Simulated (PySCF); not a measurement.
Gas-phase reaction: 2 SiF4 + 2 FO ⇌ Si2O2 + 5 F2

Computed with PySCF and rigid-rotor harmonic-oscillator thermochemistry at 1 bar. † marks an energy on the PBE0/def2-TZVP geometry and frequencies. MP2 and CCSD(T) freeze the core. Open shells (unrestricted): FO (multiplicity 2); the rest are closed-shell singlets. Spin-orbit splitting is ignored; it lowers the true energy and changes the entropy of FO. B3LYP is the form with VWN-RPA correlation. Si2O2: computed as isolated molecules; such fragments, hydroxides, amides, oligomers or adducts are transient or little studied in the gas. MP2 isn't extrapolated to the basis-set limit. CCSD(T) isn't extrapolated to the basis-set limit.

| level | ΔH°(298 K), kJ |
|---|---|
| B3LYP/def2-TZVP† | (withheld) |
| BLYP/def2-TZVP† | (withheld) |
| CCSD(T)/def2-SVP† | (withheld) |
| HF/def2-TZVP† | 2980 |
| MP2/def2-TZVPP† | 2637 |
| PBE0/def2-QZVP† | 2580 |
| PBE0/def2-SVP† | (withheld) |
| LDA/def2-TZVP† | 2494 |

**Question.** What belongs in the gaps?

**Answer.** 
- B3LYP/def2-TZVP†, ΔH°(298 K), kJ: 2541
- BLYP/def2-TZVP†, ΔH°(298 K), kJ: 2406
- CCSD(T)/def2-SVP†, ΔH°(298 K), kJ: 2427
- PBE0/def2-SVP†, ΔH°(298 K), kJ: 2455
